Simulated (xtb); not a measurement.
C₃H₈ClFSi, SMILES C[Si@H](F)CCCl. All values are semi-empirical tight-binding results from xtb (GFN2-xTB unless named), good for trends rather than for accurate numbers. Coordinates come from a GFN2-xTB optimisation. The structure was generated by enumeration; whether it is a known compound was not checked. The values are those of a single conformer.

**Question.** Estimate the properties. (Estimate from the structure and the level; the computed values follow.)

**Answer.** 
- orbital gap = 6.16 eV
- dipole moment = 3.74 D
- zero-point energy = 64.9 kcal/mol
- G − E(el) at 298.15 K (modified RRHO) = 43.3 kcal/mol
- static polarisability (D4 model) = 80.8 bohr³
- solvation energy, GFN2-xTB/ALPB(water) = -2.6 kcal/mol
- solvation energy, GFN2-xTB/ALPB(acetone) = -6.1 kcal/mol
